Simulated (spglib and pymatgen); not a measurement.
## Ti6Sn5: one structure

A powder of Ti$_{6}$Sn$_{5}$ is hexagonal.

Simulated powder pattern, Cu Kα, λ = 1.54184 Å (kinematic, ideal powder, no thermal factors, no anomalous dispersion; the 18 strongest lines at most, above 1 %, up to 2θ = 90°):

```json
[
 {"2θ (°)": "27.16", "I/Imax (%)": "41"},
 {"2θ (°)": "29.40", "I/Imax (%)": "33"},
 {"2θ (°)": "31.44", "I/Imax (%)": "13"},
 {"2θ (°)": "33.40", "I/Imax (%)": "8.7"},
 {"2θ (°)": "33.44", "I/Imax (%)": "29"},
 {"2θ (°)": "37.09", "I/Imax (%)": "38"},
 {"2θ (°)": "38.78", "I/Imax (%)": "100"},
 {"2θ (°)": "38.81", "I/Imax (%)": "76"},
 {"2θ (°)": "43.61", "I/Imax (%)": "13"},
 {"2θ (°)": "52.12", "I/Imax (%)": "11"},
 {"2θ (°)": "56.03", "I/Imax (%)": "14"},
 {"2θ (°)": "59.73", "I/Imax (%)": "9.0"},
 {"2θ (°)": "59.76", "I/Imax (%)": "9.5"},
 {"2θ (°)": "65.62", "I/Imax (%)": "8.7"},
 {"2θ (°)": "66.87", "I/Imax (%)": "13"},
 {"2θ (°)": "70.25", "I/Imax (%)": "21"},
 {"2θ (°)": "78.93", "I/Imax (%)": "17"},
 {"2θ (°)": "86.47", "I/Imax (%)": "11"}
]
```

Question: Assign Miller indices and find the cell.

Answer: Centring P, a = 9.280 Å, b = 9.280 Å, c = 5.691 Å, α = 90.00°, β = 90.00°, γ = 120.00°. Lines: 27.16° (2 0 -2 1), 29.40° (2 1 -3 0), 31.44° (0002), 33.40° (1 0 -1 2), 33.44° (2 1 -3 1), 37.09° (3 0 -3 1), 38.78° (2 0 -2 2), 38.81° (2 2 -4 0), 43.61° (3 1 -4 1), 52.12° (3 1 -4 2), 56.03° (4 0 -4 2), 59.73° (3 0 -3 3), 59.76° (3 2 -5 2), 65.62° (0004), 66.87° (5 1 -6 1), 70.25° (4 2 -6 2), 78.93° (2 2 -4 4), 86.47° (5 3 -8 1)+(7 0 -7 1). The structure behind the pattern has space group P6₃/mmc (No. 194); the lines alone need not fix it.

Coordinates from mp-20382 of the Materials Project (computed, not measured). Analysis: spglib and pymatgen, 0.01 Å.
